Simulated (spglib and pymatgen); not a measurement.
Space group Cmcm (No. 63); a = 3.854 Å, b = 9.912 Å, c = 12.857 Å, α = 90.00°, β = 90.00°, γ = 90.00°

```
atom  site  symmetry       x       y       z
----  ----  --------  ------  ------  ------
Hf      8f       m..  0.0000  0.0780  0.1134
Hf      4c       m2m  0.0000  0.3632  0.2500
Fe      8f       m..  0.0000  0.2197  0.5815
Si      8f       m..  0.0000  0.3883  0.0424
Si      4c       m2m  0.0000  0.6636  0.2500
```

### Question
Expand the sites to the full conventional cell.

### Answer
32 atoms, in fractional coordinates:

| atom | x | y | z |
|---|---|---|---|
| Hf | 0.0000 | 0.0780 | 0.1134 |
| Hf | 0.0000 | 0.0780 | 0.3866 |
| Hf | 0.0000 | 0.9220 | 0.6134 |
| Hf | 0.0000 | 0.9220 | 0.8866 |
| Hf | 0.5000 | 0.4220 | 0.6134 |
| Hf | 0.5000 | 0.4220 | 0.8866 |
| Hf | 0.5000 | 0.5780 | 0.1134 |
| Hf | 0.5000 | 0.5780 | 0.3866 |
| Hf | 0.0000 | 0.3632 | 0.2500 |
| Hf | 0.0000 | 0.6368 | 0.7500 |
| Hf | 0.5000 | 0.1368 | 0.7500 |
| Hf | 0.5000 | 0.8632 | 0.2500 |
| Fe | 0.0000 | 0.2197 | 0.5815 |
| Fe | 0.0000 | 0.2197 | 0.9185 |
| Fe | 0.0000 | 0.7803 | 0.0815 |
| Fe | 0.0000 | 0.7803 | 0.4185 |
| Fe | 0.5000 | 0.2803 | 0.0815 |
| Fe | 0.5000 | 0.2803 | 0.4185 |
| Fe | 0.5000 | 0.7197 | 0.5815 |
| Fe | 0.5000 | 0.7197 | 0.9185 |
| Si | 0.0000 | 0.3883 | 0.0424 |
| Si | 0.0000 | 0.3883 | 0.4576 |
| Si | 0.0000 | 0.6117 | 0.5424 |
| Si | 0.0000 | 0.6117 | 0.9576 |
| Si | 0.5000 | 0.1117 | 0.5424 |
| Si | 0.5000 | 0.1117 | 0.9576 |
| Si | 0.5000 | 0.8883 | 0.0424 |
| Si | 0.5000 | 0.8883 | 0.4576 |
| Si | 0.0000 | 0.3364 | 0.7500 |
| Si | 0.0000 | 0.6636 | 0.2500 |
| Si | 0.5000 | 0.1636 | 0.2500 |
| Si | 0.5000 | 0.8364 | 0.7500 |

Structure: Materials Project mp-1105701, relaxed with DFT. By spglib and pymatgen, symprec 0.01 Å.
